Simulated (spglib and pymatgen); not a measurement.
```cif
data_H18Fe9Na3O42S6
_chemical_formula_sum 'Na3 Fe9 H18 S6 O42'
_space_group_name_H-M_alt 'R-3m :H'
_space_group_IT_number 166
_space_group_name_Hall '-R 3 2"'
_cell_length_a 7.41168
_cell_length_b 7.41168
_cell_length_c 16.74328
_cell_angle_alpha 90.000
_cell_angle_beta 90.000
_cell_angle_gamma 120.000
loop_
_atom_site_label
_atom_site_type_symbol
_atom_site_symmetry_multiplicity
_atom_site_Wyckoff_symbol
_atom_site_fract_x
_atom_site_fract_y
_atom_site_fract_z
_atom_site_occupancy
Na1 Na 3 a 0.00000 0.00000 0.00000 1
Fe1 Fe 9 d 0.50000 0.50000 0.50000 1
H1 H 18 h 0.19626 0.39252 0.10963 1
S1 S 6 c 0.00000 0.00000 0.31285 1
O1 O 18 h 0.12517 0.25034 0.13189 1
O2 O 18 h 0.21961 0.10980 0.28306 1
O3 O 6 c 0.00000 0.00000 0.40113 1
```

**Question.** Describe the stacking of atomic layers parallel to (001) and the surface mesh of an ideal cut.

**Answer.** Surface mesh 7.412 Å × 7.412 Å, angle 120.0°, area 47.57 Å². The stacking repeats (up to a lateral shift) every 5.581 Å. Layers (atoms within 0.1 Å grouped), per mesh:

```csv
layer,height (Å),atoms,gap to next (Å)
1,0.00,H3,0.37
2,0.37,O3,0.58
3,0.95,Fe3,0.58
4,1.54,O3,0.37
5,1.91,H3,0.70
6,2.61,O,0.29
7,2.90,O3,0.50
8,3.40,S,0.34
9,3.75,Na,0.34
10,4.09,S,0.50
11,4.59,O3,0.29
12,4.88,O,0.70
```

Coordinates from mp-604429 of the Materials Project (computed, not measured). Worked out with spglib and pymatgen to 0.01 Å.
